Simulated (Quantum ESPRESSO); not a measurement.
# A self-consistent single point of VPt (P1, 2 atoms in the cell) with Quantum ESPRESSO

Method: LDA (PZ), GBRV 1.5 ultrasoft (LDA) pseudopotentials (plane waves; Quantum ESPRESSO).

Input as run:

```fortran
&control
    calculation = 'scf'
    prefix = 'VPt'
    outdir = './tmp/'
    pseudo_dir = './'
    tprnfor = .true.
    tstress = .true.
/
&system
    ibrav = 0
    nat = 2
    ntyp = 2
    ecutwfc = 50
    ecutrho = 400
    occupations = 'smearing'
    smearing = 'gaussian'
    degauss = 0.0099958
/
&electrons
    conv_thr = 1.0d-10
/
ATOMIC_SPECIES
V     50.9415  v_lda_v1.4.uspp.F.UPF
Pt   195.0840  pt_lda_v1.4.uspp.F.UPF
ATOMIC_POSITIONS crystal
V     0.471782000    0.462564000    0.508359000
Pt    0.028218000    0.037436000   -0.008359000
K_POINTS automatic
8 8 6  0 0 0
CELL_PARAMETERS angstrom
   2.686270000     0.000000000     0.000000000
   0.000000000     2.686270000     0.000000000
   0.000000000     0.000000000     3.892580000
```

The program printed (abridged):

```
     G-vector sticks info
     --------------------
     sticks:   dense  smooth     PW     G-vecs:    dense   smooth      PW
     Sum         829     421    137                25555     9117    1699

     bravais-lattice index     =            0
     lattice parameter (alat)  =       5.0763  a.u.
     unit-cell volume          =     189.5542 (a.u.)^3
     number of atoms/cell      =            2
     number of atomic types    =            2
     number of electrons       =        29.00
     number of Kohn-Sham states=           19
     kinetic-energy cutoff     =      50.0000  Ry
     charge density cutoff     =     400.0000  Ry
     scf convergence threshold =      1.0E-10
     mixing beta               =       0.7000
     number of iterations used =            8  plain     mixing
     Exchange-correlation=  SLA  PZ   NOGX NOGC
                           (   1   1   0   0   0   0   0)

     crystal axes: (cart. coord. in units of alat)
               a(1) = (   1.000000   0.000000   0.000000 )
               a(2) = (   0.000000   1.000000   0.000000 )
               a(3) = (   0.000000   0.000000   1.449065 )

     reciprocal axes: (cart. coord. in units 2 pi/alat)
               b(1) = (  1.000000  0.000000  0.000000 )
               b(2) = (  0.000000  1.000000  0.000000 )
               b(3) = (  0.000000  0.000000  0.690100 )

     ./v_lda_v1.4.uspp.F.UPF
     Pseudo is Ultrasoft + core correction, Zval = 13.0
     Using radial grid of  853 points,  6 beta functions with:
     Q(r) pseudized with  8 coefficients,  rinner =    1.100   1.100   1.100
                                                       1.100   1.100

     ./pt_lda_v1.4.uspp.F.UPF
     Pseudo is Ultrasoft + core correction, Zval = 16.0
     Using radial grid of  985 points,  6 beta functions with:
     Q(r) pseudized with  8 coefficients,  rinner =    1.300   1.300   1.300
                                                       1.300   1.300

     atomic species   valence    mass     pseudopotential
     V                13.00    50.94150     V ( 1.00)
     Pt               16.00   195.08400     Pt( 1.00)

     No symmetry found

   Cartesian axes

     site n.     atom                  positions (alat units)
         1        V      tau(   1) = (   0.4717820   0.4625640   0.7366453  )
         2        Pt     tau(   2) = (   0.0282180   0.0374360  -0.0121127  )

     number of k points=   196  Gaussian smearing, width (Ry)=  0.0100

     Number of k-points >= 100: set verbosity='high' to print them.

     Dense  grid:    25555 G-vectors     FFT dimensions: (  36,  36,  48)

     Smooth grid:     9117 G-vectors     FFT dimensions: (  24,  24,  36)

     Initial potential from superposition of free atoms

     starting charge      28.4990, renormalised to      29.0000

     negative rho (up, down):  1.811E-01 0.000E+00

     Self-consistent Calculation

     iteration #  1     ecut=    50.00 Ry     beta= 0.70
     Davidson diagonalization with overlap
     ethr =  1.00E-02,  avg # of iterations =  2.0

     negative rho (up, down):  1.595E-01 0.000E+00

     total energy              =    -353.99512610 Ry
     estimated scf accuracy    <       2.94898412 Ry

     iteration #  2     ecut=    50.00 Ry     beta= 0.70
     Davidson diagonalization with overlap
     ethr =  1.00E-02,  avg # of iterations =  3.3

     negative rho (up, down):  1.667E-01 0.000E+00

     total energy              =    -354.84902572 Ry
     estimated scf accuracy    <      13.23631442 Ry

     iteration #  3     ecut=    50.00 Ry     beta= 0.70
     Davidson diagonalization with overlap
     ethr =  1.00E-02,  avg # of iterations =  3.1

     negative rho (up, down):  1.694E-01 0.000E+00

     total energy              =    -355.88072014 Ry
     estimated scf accuracy    <       0.54430757 Ry

   [... 7 blocks of this kind left out ...]

     iteration # 11     ecut=    50.00 Ry     beta= 0.70
     Davidson diagonalization with overlap
     ethr =  4.60E-11,  avg # of iterations =  3.4

     negative rho (up, down):  1.693E-01 0.000E+00

     total energy              =    -355.96162087 Ry
     estimated scf accuracy    <       0.00000002 Ry

     iteration # 12     ecut=    50.00 Ry     beta= 0.70
     Davidson diagonalization with overlap
     ethr =  4.60E-11,  avg # of iterations =  1.8

     negative rho (up, down):  1.693E-01 0.000E+00

     End of self-consistent calculation

     Number of k-points >= 100: set verbosity='high' to print the bands.

     the Fermi energy is    20.3938 ev

!    total energy              =    -355.96162087 Ry
     estimated scf accuracy    <          1.6E-11 Ry
     smearing contrib. (-TS)   =      -0.00042875 Ry
     internal energy E=F+TS    =    -355.96119213 Ry

     The total energy is F=E-TS. E is the sum of the following terms:
     one-electron contribution =     -66.25257140 Ry
     hartree contribution      =      53.64179763 Ry
     xc contribution           =     -76.21429558 Ry
     ewald contribution        =    -267.13612278 Ry

     convergence has been achieved in  12 iterations

     negative rho (up, down):  1.693E-01 0.000E+00

     Forces acting on atoms (cartesian axes, Ry/au):

     atom    1 type  1   force =     0.02534605    0.03454733   -0.02190021
     atom    2 type  2   force =    -0.02534605   -0.03454733    0.02190021

     Total force =     0.068052     Total SCF correction =     0.000017

     negative rho (up, down):  1.693E-01 0.000E+00
          total   stress  (Ry/bohr**3)                   (kbar)     P=      -75.24
  -0.00061975   0.00010163  -0.00014012          -91.17       14.95      -20.61
   0.00010163  -0.00059932  -0.00017865           14.95      -88.16      -26.28
  -0.00014012  -0.00017865  -0.00031526          -20.61      -26.28      -46.38

   JOB DONE.
```

The run converged in 12 iterations.

The starting cell comes from a database of computed structures (which also holds hypothetical and non-ambient phases and stackings), without a prior relaxation at this level. Its atoms were displaced at random from the sites of space group no. 123. Spin polarisation is off. With a pressure of about -8 GPa the cell is away from its equilibrium volume at this level. Forces in this geometry exceed 1 eV/Å.

Cost on one core of a shared machine: roughly 70 s.
